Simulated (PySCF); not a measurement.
Gas-phase reaction: SiCl2F2 + 4 F = SiF4 + 2 ClF

Method: PySCF energies (xtb for GFN2) plus ideal-gas RRHO corrections (1 bar). † marks an energy on the PBE0/def2-TZVP geometry and frequencies; other levels use their own. MP2 freezes the core. Open shells (unrestricted): F (multiplicity 2); the rest are closed-shell singlets. GFN2 has no spin-polarisation term. Spin-orbit splitting is ignored; it lowers the true energy and changes the entropy of F. B3LYP is the form with VWN-RPA correlation. MP2 isn't extrapolated to the basis-set limit.

| level | ΔH°(298 K), kJ |
|---|---|
| B3LYP/def2-TZVP† | -892 |
| BLYP/def2-TZVP† | ? |
| GFN2-xTB | ? |
| MP2/def2-SVP† | -802 |
| PBE/def2-SVP | -934 |

Q: Some entries are withheld; supply them.

A: 
- BLYP/def2-TZVP†, ΔH°(298 K), kJ: -960
- GFN2-xTB, ΔH°(298 K), kJ: -959
